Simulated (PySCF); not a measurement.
Level of theory: PBE0-D3(BJ)/def2-TZVP // PBE0-D3(BJ)/def2-SVP run with PySCF. Gas-phase values, no solvent. One relaxed conformer stands for a flexible species; it need not be the lowest. Excitations are Tamm–Dancoff values on a coarser integration grid. The basis has no diffuse functions, so Rydberg states are missing or too high.

Reference species (SMILES): `C[O][Ge]([Br])([Br])[Br]` (C–O–Ge–Br torsion 60°) (neutral, multiplicity 1).

```yaml
T1 excitation (TDA): 4.67 eV
HOMO: -8.63 eV
```

Changed species: `[Br][Ge]([O]C)([Br])[O]C` (C–O–Ge–Br torsion -179°, Br–Ge–O–C torsion 63°) (2 of 4 Br replaced by OCH3; the reference has 1 of 4 Br replaced by OCH3).

Problem. Predict the effect on the T1 excitation (TDA) and HOMO.

Solution. the T1 excitation (TDA) increases by 0.54 eV, to 5.21 eV; the HOMO rises by 0.14 eV, to -8.49 eV.
